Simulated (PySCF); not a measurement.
Gas-phase reaction: 5 SiCl2F2 = 3 SiF2 + 4 ClF + 2 SiCl3

Method: PySCF energies (xtb for GFN2) plus ideal-gas RRHO corrections (1 bar). † marks an energy on the PBE0/def2-TZVP geometry and frequencies; other levels use their own. MP2 and CCSD(T) freeze the core. 6-31G* has spherical d functions here. Open shells (unrestricted): SiCl3 (multiplicity 2); the rest are closed-shell singlets. GFN2 has no spin-polarisation term. B3LYP is the form with VWN-RPA correlation. MP2 isn't extrapolated to the basis-set limit; its ΔH°(298 K) is 2936.8 kJ in def2-SVP and 3020.4 kJ in def2-TZVPP. CCSD(T) isn't extrapolated to the basis-set limit; its ΔH°(298 K) is 2793.4 kJ in def2-SVP and 2888.4 kJ in def2-TZVPP. The harmonic model lacks anharmonicity and excited electronic states, which grow with temperature; levels with a mode under 35 cm⁻¹ are left out.

```json
[
 {"level": "B3LYP/6-31G*", "ΔE electronic, kJ": "2766", "ΔH°(298 K), kJ": "2732", "ΔS°(298 K), J/K": "669", "ΔG°(1400 K), kJ": "1825"},
 {"level": "CCSD(T)/def2-TZVPP†", "ΔE electronic, kJ": "2922", "ΔH°(298 K), kJ": "2888", "ΔS°(298 K), J/K": "666", "ΔG°(1400 K), kJ": "1986"},
 {"level": "GFN2-xTB", "ΔE electronic, kJ": "2285", "ΔH°(298 K), kJ": "2254", "ΔS°(298 K), J/K": "630", "ΔG°(1400 K), kJ": "1405"},
 {"level": "MP2/def2-SVP†", "ΔE electronic, kJ": "2970", "ΔH°(298 K), kJ": "2937", "ΔS°(298 K), J/K": "666", "ΔG°(1400 K), kJ": "2034"},
 {"level": "r2SCAN/def2-TZVP†", "ΔE electronic, kJ": "2947", "ΔH°(298 K), kJ": "2914", "ΔS°(298 K), J/K": "666", "ΔG°(1400 K), kJ": "2012"},
 {"level": "ωB97M-V/def2-TZVP†", "ΔE electronic, kJ": "2881", "ΔH°(298 K), kJ": "2848", "ΔS°(298 K), J/K": "666", "ΔG°(1400 K), kJ": "1946"}
]
```
ΔH° is lowest at GFN2-xTB and highest at MP2/def2-SVP†. No reference value is set beside these.
